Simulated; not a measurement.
# Liquid (K,Li)F at 1200 K (102 atoms), the geometry as built

Geometry: the geometry as built. Computed with an electronic-structure code: Kohn-Sham DFT, PBE, PAW (set soft_2), plane waves; cutoff 420 eV, Γ point, fixed occupations; density 1.63 g/cm³.

Extended XYZ; positions in Å, forces in eV/Å, q the Löwdin charge in e:

```xyz
102
Lattice="12.462 0.000 0.000 0.000 12.462 0.000 0.000 0.000 12.462" Properties=species:S:1:pos:R:3:charge:R:1:forces:R:3 pbc="T T T"
K 4.334 5.842 0.897 0.87 0.083 0.348 0.160
K 4.318 0.870 5.663 0.86 0.235 -0.012 -0.441
K 10.780 9.377 8.699 0.87 0.434 0.235 -0.033
K 10.891 6.074 5.256 0.88 0.027 0.292 0.358
K 0.560 5.787 11.677 0.87 -0.365 0.434 -0.554
K 1.094 0.222 8.257 0.87 -0.630 -0.112 -0.082
K 8.964 10.222 0.969 0.86 0.195 0.362 0.395
K 1.887 7.610 8.830 0.86 0.457 -0.099 -0.182
K 4.670 10.490 2.505 0.86 0.020 0.136 0.647
K 0.342 10.577 11.860 0.86 -0.241 0.125 0.258
K 6.348 5.744 7.131 0.88 -0.115 -0.078 -0.149
K 9.964 3.153 4.301 0.88 -0.530 -0.303 -0.698
K 4.975 9.523 6.605 0.86 -0.350 -0.022 -0.553
K 0.435 4.150 7.747 0.86 0.146 0.479 0.647
K 7.239 0.503 8.747 0.87 0.063 -0.081 -0.468
K 9.645 5.853 0.582 0.88 0.133 0.414 -0.209
K 7.416 8.820 9.105 0.88 -0.072 -0.179 0.352
K 5.666 3.845 10.499 0.87 0.137 -0.114 -0.104
Li 6.585 2.336 2.160 0.81 0.269 -0.217 -0.081
Li 3.341 0.164 12.141 0.80 -0.012 0.172 -0.169
Li 6.294 0.698 12.070 0.80 0.010 0.673 0.520
Li 3.191 6.524 4.594 0.81 -0.320 0.304 0.209
Li 2.285 3.019 11.211 0.82 -0.211 -0.534 -0.184
Li 10.341 12.034 6.214 0.80 -0.302 0.462 0.032
Li 7.486 0.493 4.952 0.81 0.102 0.118 -0.466
Li 6.471 8.438 0.863 0.81 -0.281 0.036 0.236
Li 10.427 1.929 9.770 0.81 0.314 -0.050 0.387
Li 2.582 3.154 1.874 0.81 -0.219 0.095 -0.040
Li 1.928 0.067 2.059 0.79 -0.052 -0.410 0.126
Li 0.650 1.504 4.114 0.79 -0.080 -0.292 0.118
Li 7.877 10.049 4.611 0.80 -0.342 0.111 -0.329
Li 3.931 0.618 8.934 0.79 0.202 0.160 0.424
Li 11.611 11.095 3.486 0.80 -0.556 -0.001 0.021
Li 9.224 2.494 0.421 0.82 -0.665 -0.590 0.389
Li 7.441 7.050 4.021 0.80 0.436 1.208 0.418
Li 1.596 5.745 2.476 0.79 -0.517 0.353 0.437
Li 11.766 7.895 2.753 0.82 -0.040 0.666 -0.900
Li 12.437 2.028 0.623 0.82 0.001 -1.327 0.151
Li 9.667 5.626 9.096 0.81 -0.138 0.198 0.404
Li 2.544 8.802 0.559 0.80 0.436 0.343 0.012
Li 2.836 10.404 8.925 0.80 -0.058 0.082 0.482
Li 10.493 2.679 6.980 0.80 -0.516 -0.846 -0.155
Li 4.850 3.812 4.555 0.81 0.372 0.126 0.028
Li 9.309 0.337 11.703 0.80 0.149 -0.473 0.256
Li 7.396 5.340 2.514 0.80 0.278 -0.763 0.041
Li 1.634 4.144 4.787 0.79 0.085 -0.133 -0.337
Li 3.329 3.389 8.100 0.80 0.626 0.153 -0.083
Li 1.628 11.159 5.415 0.80 -0.203 -0.053 -0.652
Li 5.016 9.790 11.235 0.81 -0.198 -0.720 0.025
Li 1.076 7.867 5.573 0.79 0.077 0.145 0.427
Li 1.503 9.192 3.195 0.79 0.949 0.596 -0.038
F 10.734 1.765 12.007 -0.75 -0.294 0.225 0.188
F 6.713 6.534 1.143 -0.77 0.468 -0.293 0.351
F 0.005 9.278 4.377 -0.74 -0.139 -0.903 -0.657
F 4.823 1.956 7.977 -0.77 0.038 0.199 0.344
F 8.353 3.355 1.979 -0.75 0.287 0.429 -0.527
F 2.001 10.496 1.582 -0.75 0.030 -0.140 0.064
F 12.314 6.284 1.534 -0.76 0.103 0.229 0.810
F 9.163 6.251 3.265 -0.77 -0.684 -0.159 0.014
F 4.289 0.400 1.636 -0.74 -0.614 -0.124 -0.849
F 12.450 0.507 2.042 -0.75 0.369 0.429 0.448
F 12.358 7.095 7.096 -0.77 0.164 0.000 -0.396
F 2.615 9.655 4.640 -0.75 -0.193 0.335 0.315
F 8.036 0.346 1.012 -0.74 -0.077 0.510 -1.432
F 6.583 4.783 4.432 -0.75 -0.289 1.356 -0.507
F 3.438 4.636 3.286 -0.74 -0.098 -0.011 -0.227
F 4.284 8.989 9.462 -0.76 0.423 0.883 -0.172
F 5.000 0.547 10.642 -0.75 0.351 -0.122 0.351
F 3.479 5.076 9.011 -0.77 0.037 -0.727 0.158
F 0.869 3.391 3.156 -0.74 0.795 -0.279 -0.520
F 4.513 8.951 0.499 -0.76 0.322 -0.110 -0.660
F 2.257 2.250 9.271 -0.75 0.261 0.419 0.196
F 3.339 3.856 6.048 -0.74 -0.301 -0.244 -0.344
F 2.558 11.566 10.525 -0.75 0.237 0.249 -0.149
F 7.688 6.066 9.350 -0.78 0.196 -0.056 -0.437
F 10.493 6.675 10.578 -0.77 -0.227 -0.149 -0.341
F 2.472 4.285 0.123 -0.77 -0.105 -0.415 0.263
F 11.483 9.493 1.625 -0.76 0.018 -0.585 0.686
F 2.907 7.683 2.458 -0.73 -0.870 -0.683 -0.133
F 6.405 2.139 4.334 -0.75 -0.434 -0.555 -0.382
F 11.869 3.952 10.211 -0.76 -0.067 -0.491 -0.387
F 5.809 2.827 0.392 -0.76 0.179 -0.084 0.218
F 8.194 1.746 10.679 -0.75 0.642 -0.279 0.205
F 1.139 6.157 4.340 -0.75 0.293 0.023 0.202
F 8.754 10.918 7.219 -0.76 0.269 -0.053 0.239
F 12.337 2.945 5.585 -0.75 -0.268 0.233 0.346
F 1.860 1.437 0.239 -0.74 0.077 0.636 -0.133
F 3.238 7.286 6.399 -0.76 -0.065 -0.117 -0.865
F 6.920 9.682 11.639 -0.77 -0.448 -0.267 -0.048
F 10.788 0.860 8.068 -0.74 0.124 1.254 0.699
F 6.187 11.286 4.812 -0.76 0.569 0.332 0.442
F 9.900 4.659 7.333 -0.76 0.476 -0.584 0.085
F 7.438 8.277 5.641 -0.76 -0.187 -0.536 -0.145
F 0.962 10.153 8.148 -0.77 0.391 -0.099 0.247
F 2.229 0.346 4.257 -0.75 -0.438 0.192 -0.217
F 12.252 12.142 5.451 -0.74 -0.153 -0.286 -0.159
F 10.155 11.057 11.147 -0.77 -0.259 0.538 -0.085
F 3.629 11.732 7.525 -0.76 -0.276 -0.146 0.701
F 7.164 8.953 2.813 -0.75 -0.019 -0.347 -0.358
F 9.394 11.461 3.763 -0.74 0.210 -0.513 0.701
F 9.136 1.501 5.940 -0.76 0.070 0.005 0.056
F 1.790 8.564 11.246 -0.77 -0.121 -0.532 0.750
```

The force components of 0.40 eV/Å r.m.s. hold both thermal displacement and the mismatch between the potential that made the cell and DFT. The network of bonds at the start is that of the classical potential that made the cell, and needn't be the one that DFT or experiment would give. Only the Γ point is sampled, in a cell whose shortest periodic width is 12 Å. The Löwdin charges lack the electrons that the projection spills, 0.035 e an atom on average.

The r.m.s. force component is 0.403 eV/Å; the longest force, 1.52 eV/Å, acts on F64.

Run time: 37 s on 4 threads of Arm Neoverse V1, shared host (SCF and DOS, PBE, K6Li11F17, 102 atoms, k-mesh 1×1×1, cutoff 420 eV).

[Logs are printed without paths, hosts, clocks, repeated set-up lines and the standing remarks that a program may print on its own settings, such as how far it seeks lower states.]

[Hosts, paths, dates, database ids (printed as entryN), source tags and the programs' standing remarks are cut or masked in the printed files.]
